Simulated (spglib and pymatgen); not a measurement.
Space group C2/m (No. 12); a = 9.1924 Å, b = 7.3343 Å, c = 5.7573 Å, α = γ = 90.00°, β = 113.36°

```
atom  site  symmetry       x       y       z
----  ----  --------  ------  ------  ------
Sr      4i         m  0.3377  0.0000  0.1447
P       4i         m  0.0129  0.0000  0.3125
P       8j         1  0.1407  0.2532  0.3222
```

### Question
How many optical modes are there at Γ, of which symmetry, and which show in IR and Raman spectra?

### Answer
Point group 2/m, 8 atoms in the primitive cell, 24 modes. Γ = 7Ag + 5Bg + 5Au + 7Bu. Acoustic: Au + 2Bu. IR active: 4Au + 5Bu. Raman active: 7Ag + 5Bg. Silent: none. (Labels as in phonopy's character tables, standard setting.)

Structure: Materials Project mp-11108, relaxed with DFT. By spglib and pymatgen, symprec 0.01 Å.
